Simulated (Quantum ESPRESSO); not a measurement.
Field gradients of NaAlSe₂ from a PBE PAW density (pw.x of a modified build of Quantum ESPRESSO, JTH datasets) with the all-electron reconstruction of Petrilli and co-workers. The input of pw.x:

```
&CONTROL
  calculation = 'scf'
  prefix = 'x'
  pseudo_dir = './pseudo'
  outdir = './out'
  tprnfor = .true.
/
&SYSTEM
  ibrav = 0
  nat = 8
  ntyp = 3
  ecutwfc = 60
  ecutrho = 240
  occupations = 'fixed'
  nbnd = 28
/
&ELECTRONS
  conv_thr = 1e-11
/
ATOMIC_SPECIES
Na 22.990 Na.GGA_PBE-JTH.UPF
Al 26.982 Al.GGA_PBE-JTH.UPF
Se 78.971 Se.GGA_PBE-JTH.UPF
CELL_PARAMETERS angstrom
   -3.773583000000     3.773583000000     3.233583600000
    3.773583000000    -3.773583000000     3.233583600000
    3.773583000000     3.773583000000    -3.233583600000
ATOMIC_POSITIONS crystal
Na     0.750000000000     0.750000000000     0.000000000000
Na     0.250000000000     0.250000000000     0.000000000000
Al     0.250000000000     0.750000000000     0.500000000000
Al     0.750000000000     0.250000000000     0.500000000000
Se     0.170526584300     0.329473415700     0.500000000000
Se     0.829473415700     0.670526584300     0.500000000000
Se     0.329473415700     0.829473415700     0.158946831400
Se     0.670526584300     0.170526584300     0.841053168600
K_POINTS automatic
5 5 5 0 0 0
```
The cell was made here from a computed Materials Project entry: strained by +2 % along the unique axis and by -1 % across it, atoms relaxed (PBE without dispersion, pw.x of Quantum ESPRESSO, symmetry kept). The parent is NaAlSe2 in I4/mcm; whether this form has been observed was not checked. Stability against distortions was not tested.

Vzz is the sum of three terms, each taken along its main axis: the smooth valence density, the ions (nucleus and frozen core) with the augmentation charges of all other spheres, and the all-electron minus smooth density in the atom's own sphere. The split hangs on the datasets.  Cores are frozen. Against all-electron runs on small test molecules, this scheme's |Vzz| missed by −7 % on Al. Na, Se had no test against all-electron runs.

```json
[
 {"site": "Na (atoms 1, 2)", "smooth valence density": "0.000", "ions and other spheres": "0.005", "own sphere": "[?]", "Vzz (a.u.)": "[?]"},
 {"site": "Al (atoms 3, 4)", "smooth valence density": "-0.090", "ions and other spheres": "0.077", "own sphere": "[?]", "Vzz (a.u.)": "[?]"},
 {"site": "Se (atoms 5, 6, 7, 8)", "smooth valence density": "-0.009", "ions and other spheres": "-0.027", "own sphere": "[?]", "Vzz (a.u.)": "[?]"}
]
```

Problem. Some entries are withheld; supply them.

Solution. 
- Na (atoms 1, 2), own sphere: 0.041
- Na (atoms 1, 2), Vzz (a.u.): 0.046
- Al (atoms 3, 4), own sphere: -0.084
- Al (atoms 3, 4), Vzz (a.u.): -0.098
- Se (atoms 5, 6, 7, 8), own sphere: -1.338
- Se (atoms 5, 6, 7, 8), Vzz (a.u.): -1.374
